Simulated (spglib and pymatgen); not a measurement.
The cell below is in an arbitrary setting: basis, origin, orientation and order of atoms are not standard.

```yaml
crystal:
  lattice:
    - [0.00000, 10.17785, 9.05640]
    - [9.00865, 0.00000, 0.00000]
    - [4.50432, -5.08892, -9.05640]
  atoms:
    - { symbol: Al, position: [0.80025, 0.87116, 0.81549] }
    - { symbol: Al, position: [0.09175, 0.17540, 0.90677] }
    - { symbol: Al, position: [0.26793, 0.76335, 0.28317] }
    - { symbol: Al, position: [0.78927, 0.87514, 0.05451] }
    - { symbol: Al, position: [0.20297, 0.84459, 0.56839] }
    - { symbol: Al, position: [0.28927, 0.82792, 0.05451] }
    - { symbol: Al, position: [0.50261, 0.54495, 0.16767] }
    - { symbol: Al, position: [0.77829, 0.63214, 0.29353] }
    - { symbol: Al, position: [0.08635, 0.42810, 0.40137] }
    - { symbol: Al, position: [0.80025, 0.57092, 0.81549] }
    - { symbol: Al, position: [0.77829, 0.33190, 0.29353] }
    - { symbol: Al, position: [0.49219, 0.77496, 0.70765] }
    - { symbol: Al, position: [0.37557, 0.35847, 0.54063] }
    - { symbol: Al, position: [0.78927, 0.32792, 0.05451] }
    - { symbol: Al, position: [0.07593, 0.65811, 0.94135] }
    - { symbol: Al, position: [0.26793, 0.21105, 0.28317] }
    - { symbol: Al, position: [0.48679, 0.02766, 0.20225] }
    - { symbol: Al, position: [0.31061, 0.99201, 0.82585] }
    - { symbol: Al, position: [0.28927, 0.37514, 0.05451] }
    - { symbol: Al, position: [0.31061, 0.43971, 0.82585] }
    - { symbol: Er, position: [0.79485, 0.22374, 0.81009] }
    - { symbol: Er, position: [0.78369, 0.97932, 0.29893] }
    - { symbol: Ru, position: [0.28927, 0.60153, 0.55451] }
    - { symbol: Ru, position: [0.78927, 0.10153, 0.55451] }
    - { symbol: Ru, position: [0.78927, 0.60153, 0.55451] }
    - { symbol: Ru, position: [0.28927, 0.10153, 0.55451] }
```

Find the space group, the conventional cell and the occupied Wyckoff positions.

Orthorhombic, point group mmm, Pearson symbol oS52; the primitive cell holds 26 atoms. Sites, in one of the equivalent choices of origin:

Space group Cmcm (No. 63); a = 9.0086 Å, b = 10.1778 Å, c = 9.0564 Å, α = β = γ = 90.00°

```json
[
 {"atom": "Er", "site": "4c", "symmetry": "m2m", "x": "0.0000", "y": "0.1278", "z": "0.7500"},
 {"atom": "Al", "site": "8f", "symmetry": "m..", "x": "0.0000", "y": "0.6237", "z": "0.0498"},
 {"atom": "Al", "site": "8e", "symmetry": "2..", "x": "0.2264", "y": "0.0000", "z": "0.0000"},
 {"atom": "Al", "site": "8f", "symmetry": "m..", "x": "0.0000", "y": "0.1568", "z": "0.1002"},
 {"atom": "Al", "site": "8g", "symmetry": "..m", "x": "0.2761", "y": "0.1357", "z": "0.2500"},
 {"atom": "Al", "site": "8g", "symmetry": "..m", "x": "0.1501", "y": "0.3695", "z": "0.2500"},
 {"atom": "Ru", "site": "8d", "symmetry": "-1", "x": "0.2500", "y": "0.2500", "z": "0.0000"}
]
```

Structure: Materials Project mp-1212826, relaxed with DFT. Analysis: spglib and pymatgen, 0.01 Å.
